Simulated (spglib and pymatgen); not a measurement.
Input:

```yaml
crystal:
  lattice:
    - [5.61089, 0.00000, 0.00000]
    - [0.00000, 5.90083, 0.00000]
    - [-5.60227, 0.00000, 8.11437]
  atoms:
    - { symbol: Ca, position: [0.00080, 0.74630, 0.50040] }
    - { symbol: Ca, position: [0.00080, 0.25370, 0.00040] }
    - { symbol: Ca, position: [0.73980, 0.69090, 0.75460] }
    - { symbol: Ca, position: [0.73980, 0.30910, 0.25460] }
    - { symbol: Nd, position: [0.26220, 0.81020, 0.24580] }
    - { symbol: Nd, position: [0.26220, 0.18980, 0.74580] }
    - { symbol: Ru, position: [0.49940, 0.25060, 0.49920] }
    - { symbol: Ru, position: [0.49940, 0.74940, 0.99920] }
    - { symbol: O, position: [0.60110, 0.53380, 0.43130] }
    - { symbol: O, position: [0.60110, 0.46620, 0.93130] }
    - { symbol: O, position: [0.39370, 0.96990, 0.56760] }
    - { symbol: O, position: [0.39370, 0.03010, 0.06760] }
    - { symbol: O, position: [0.84590, 0.30110, 0.72950] }
    - { symbol: O, position: [0.84590, 0.69890, 0.22950] }
    - { symbol: O, position: [0.15760, 0.19840, 0.27060] }
    - { symbol: O, position: [0.15760, 0.80160, 0.77060] }
    - { symbol: O, position: [0.73620, 0.07060, 0.44820] }
    - { symbol: O, position: [0.73620, 0.92940, 0.94820] }
    - { symbol: O, position: [0.26310, 0.42650, 0.55270] }
    - { symbol: O, position: [0.26310, 0.57350, 0.05270] }
```

Task: What is the symmetry of this crystal? Give space group, standard cell and sites.

Result: Monoclinic, point group m, Pearson symbol mP20; the primitive cell holds 20 atoms. Sites, in one of the equivalent choices of origin:

Space group Pc (No. 7); a = 5.611 Å, b = 5.901 Å, c = 9.860 Å, α = γ = 90.00°, β = 124.62°

```csv
atom,site,symmetry,x,y,z
Ca,2a,1,0.0008,0.2537,0.0004
Ca,2a,1,0.7398,0.3091,0.2546
Nd,2a,1,0.2622,0.1898,0.7458
Ru,2a,1,0.4994,0.2506,0.4992
O,2a,1,0.6011,0.5338,0.4313
O,2a,1,0.3937,0.0301,0.0676
O,2a,1,0.8459,0.6989,0.2295
O,2a,1,0.1576,0.1984,0.2706
O,2a,1,0.7362,0.0706,0.4482
O,2a,1,0.2631,0.5735,0.0527
```

Structure: Materials Project mp-1227481, relaxed with DFT. (spglib and pymatgen; tolerance 0.01 Å.)
